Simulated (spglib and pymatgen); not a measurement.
CaAl$_{2}$SiO$_{6}$ in C2

```cif
data_Al8Ca4O24Si4
_chemical_formula_sum 'Ca4 Al8 Si4 O24'
_space_group_name_H-M_alt 'C2'
_space_group_IT_number 5
_space_group_name_Hall 'C 2y'
_cell_length_a 9.72109
_cell_length_b 8.72147
_cell_length_c 5.33712
_cell_angle_alpha 90.000
_cell_angle_beta 106.084
_cell_angle_gamma 90.000
loop_
_atom_site_label
_atom_site_type_symbol
_atom_site_symmetry_multiplicity
_atom_site_Wyckoff_symbol
_atom_site_fract_x
_atom_site_fract_y
_atom_site_fract_z
_atom_site_occupancy
Ca1 Ca 2 a 0.00000 0.68870 0.00000 1
Ca2 Ca 2 b 0.50000 0.81090 0.50000 1
Al1 Al 4 c 0.21500 0.40110 0.03860 1
Al2 Al 2 a 0.00000 0.09070 0.00000 1
Al3 Al 2 b 0.50000 0.40890 0.50000 1
Si1 Si 4 c 0.29050 0.09560 0.46610 1
O1 O 4 c 0.40440 0.41760 0.13760 1
O2 O 4 c 0.37190 0.72980 0.07140 1
O3 O 4 c 0.14350 0.48600 0.27640 1
O4 O 4 c 0.11310 0.08220 0.38150 1
O5 O 4 c 0.36160 0.26370 0.55380 1
O6 O 4 c 0.35340 0.02440 0.23640 1
```

### Question
Do the factor-group analysis of the Γ-point phonons.

### Answer
Point group 2, 20 atoms in the primitive cell, 60 modes. Γ = 28A + 32B. Acoustic: A + 2B. IR active: 27A + 30B. Raman active: 27A + 30B. Silent: none. (Labels as in phonopy's character tables, standard setting.)

### Question
Can this crystal be polar, piezoelectric or chiral, and how many independent tensor components has it?

### Answer
| Item | Value |
|---|---|
| Point group | 2 |
| Centre of inversion | no |
| Chiral (Sohncke) group | yes |
| Spontaneous polarisation | allowed, components y |
| Dielectric tensor | 4 independent; non-zero ε11, ε22, ε33, ε13 |
| Piezoelectric tensor | 8 independent; non-zero d14, d16, d21, d22, d23, d25, d34, d36 |
| Elastic tensor | 13 independent; non-zero C11, C12, C13, C15, C22, C23, C25, C33, C35, C44, C46, C55, C66 |

(Cartesian frame: b along y, a along x; Voigt indices.)

Coordinates from mp-1019586 of the Materials Project (computed, not measured). (spglib and pymatgen; tolerance 0.01 Å.)
